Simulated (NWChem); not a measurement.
System meant: CBrF2, doublet; SMILES F[C](F)Br

NWChem input:

```
start job
memory heap 200 mb stack 700 mb global 900 mb
geometry units angstroms noautoz
  F     -0.083137     1.543711    -1.089466
  C      0.338381     0.917572     0.000000
  F     -0.083137     1.543711     1.089466
  Br    -0.023703    -0.975262     0.000000
end
basis spherical
  F library def2-svp
  C library def2-svp
  Br library def2-svp
end
dft
  odft
  mult 2
  xc b3lyp
  iterations 4
  mulliken
end
task dft energy
```

End of the output:

```
     --------------------------
     Expectation value of S2:
     --------------------------
      <S2> =      0.7524 (Exact =     0.7500)

 center of mass
 --------------
 x =  -0.00462597 y =   0.09338416 z =   0.00000000

 moments of inertia (a.u.)
 ------------------
         790.055300320291           0.000000000000           0.000000000000
           0.000000000000         167.023805046881           0.000000000000
           0.000000000000           0.000000000000         634.970703696486

     Multipole analysis of the density
     ---------------------------------

     L   x y z        total         alpha         beta         nuclear
     -   - - -        -----         -----         ----         -------
     0   0 0 0     -0.000000    -30.000000    -29.000000     59.000000

     1   1 0 0      0.014549     -0.484422      0.498971      0.000000
     1   0 1 0      0.098986      0.725486     -0.626500      0.000000
     1   0 0 1     -0.000000     -0.000000     -0.000000      0.000000

     2   2 0 0    -24.541872    -15.084081    -12.414867      2.957075
     2   1 1 0     -0.384130      1.006782     -1.156205     -0.234707
     2   1 0 1     -0.000000     -0.000000     -0.000000      0.000000
     2   0 2 0    -23.985645   -159.621661   -154.426175    290.062191
     2   0 1 1      0.000000      0.000000     -0.000000      0.000000
     2   0 0 2    -25.409405    -51.476464    -50.228199     76.295257

 ------------------------------------------------------------------------
 dft energy failed                                                                                  0
 ------------------------------------------------------------------------
 ------------------------------------------------------------------------
  current input line :
    21: task dft energy
 ------------------------------------------------------------------------
 ------------------------------------------------------------------------
 This type of error is most commonly associated with calculations not reaching convergence criteria
 ------------------------------------------------------------------------
 For more information see the NWChem manual at https://nwchemgit.github.io

0:dft energy failed:Received an Error in Communication
```

Problem. Can this run be used? If not, why, and what is the fix?

Solution. The run did not converge; its last values are not results. Cause: the SCF was allowed too few iterations. This input runs:
```
start job
memory heap 200 mb stack 700 mb global 900 mb
geometry units angstroms noautoz
  F     -0.083137     1.543711    -1.089466
  C      0.338381     0.917572     0.000000
  F     -0.083137     1.543711     1.089466
  Br    -0.023703    -0.975262     0.000000
end
basis spherical
  * library def2-svp
end
dft
  odft
  mult 2
  xc b3lyp
  iterations 150
  mulliken
end
task dft energy
```
It converges to -2811.40190 Ha (B3LYP/def2-SVP, spin-unrestricted).
